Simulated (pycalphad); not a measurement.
Source of the numbers: pycalphad with the COST 507 light-alloy database (1999); pressure 1 atm. The database dates from 1999; later assessments differ in places, in temperatures and in the compounds included. The system is extrapolated from its subsystems; higher-order compounds may be missing.

**Al-4.832Cu-10.9Fe (wt.%): equilibrium cooling sequence**

| T (K) | phases above | phases below |
|---|---|---|
| 1204.7 | LIQUID | AL13FE4 + LIQUID |
| 911.0 | AL13FE4 + LIQUID | AL13FE4 + FCC_A1 + LIQUID |
| 820 ± 1 | AL13FE4 + FCC_A1 + LIQUID | AL13FE4 + ALCU_THETA + FCC_A1 |

Changes were sought between steps of 40 K, so a narrower field can be missed.

Database names, with the compositions (at.%) that they take in these runs: AL13FE4: Al 76 Fe 24; ALCU_THETA: Al 67 Cu 32. FCC_A1 is fcc.
